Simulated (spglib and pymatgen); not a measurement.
Space group I4/mmm (No. 139); a = b = 4.5740 Å, c = 11.6870 Å, α = β = γ = 90.00°

| atom | site | symmetry | x | y | z |
|---|---|---|---|---|---|
| Ba | 2a | 4/mmm | 0.0000 | 0.0000 | 0.0000 |
| In | 4d | -4m2 | 0.0000 | 0.5000 | 0.2500 |
| Pt | 4e | 4mm | 0.0000 | 0.0000 | 0.3836 |

Problem. Compute the powder pattern for Cu Kα radiation (λ = 1.54184 Å).

Solution. Simulated powder pattern, Cu Kα, λ = 1.54184 Å (kinematic, ideal powder, no thermal factors, no anomalous dispersion; the 30 strongest lines at most, above 1 %, up to 2θ = 90°):

```csv
2θ (°),d (Å),I/Imax (%),hkl
15.16,5.843,3.4,(002)
20.86,4.259,40,(101)
27.58,3.234,35,(110)
30.13,2.966,88,(103)
31.62,2.830,100,(112)
39.40,2.287,95,(200)
41.66,2.168,67,(114)
43.48,2.081,56,(105)
44.99,2.015,12,(211)
50.39,1.811,42,(213)
55.03,1.669,6.9,(116)
56.94,1.617,32,(220)
60.11,1.539,43,(215)
62.65,1.483,4.3,(206)
63.70,1.461,10,(008)
64.41,1.446,7.0,(310)
65.77,1.420,9.6,(303)
66.61,1.404,23,(312)
70.77,1.331,4.2,(118)
72.99,1.296,26,(314)
74.27,1.277,12,(305)
75.36,1.261,2.8,(321)
76.21,1.249,3.1,(109)
77.54,1.231,24,(208)
79.45,1.206,11,(323)
83.19,1.161,4.0,(316)
84.78,1.143,11,(400)
87.49,1.115,16,(325)
89.08,1.099,11,(1 1 10)
89.37,1.096,4.3,(219)
```

The structure is the DFT-relaxed one (GGA, GGA+U or r2SCAN) of Materials Project entry mp-1214750. Worked out with spglib and pymatgen to 0.01 Å.
